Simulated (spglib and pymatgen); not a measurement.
**DyGe2Ir in Immm**

Space group Immm (No. 71); a = 4.254 Å, b = 8.833 Å, c = 16.052 Å, α = β = γ = 90.00°

```
atom  site  symmetry       x       y       z
----  ----  --------  ------  ------  ------
Dy      4g       m2m  0.0000  0.2617  0.0000
Dy      4j       mm2  0.0000  0.5000  0.2055
Ge      4j       mm2  0.5000  0.0000  0.0772
Ge      4i       mm2  0.0000  0.0000  0.4233
Ge      8l       m..  0.0000  0.1533  0.2012
Ir      8l       m..  0.0000  0.2514  0.3547
```

Task: Do the factor-group analysis of the Γ-point phonons.

Result: Point group mmm, 16 atoms in the primitive cell, 48 modes. Γ = 8Ag + 3B1g + 5B2g + 8B3g + 2Au + 8B1u + 8B2u + 6B3u. Acoustic: B1u + B2u + B3u. IR active: 7B1u + 7B2u + 5B3u. Raman active: 8Ag + 3B1g + 5B2g + 8B3g. Silent: 2Au. (Labels as in phonopy's character tables, standard setting.)

Coordinates from mp-1188410 of the Materials Project (computed, not measured). Worked out with spglib and pymatgen to 0.01 Å.
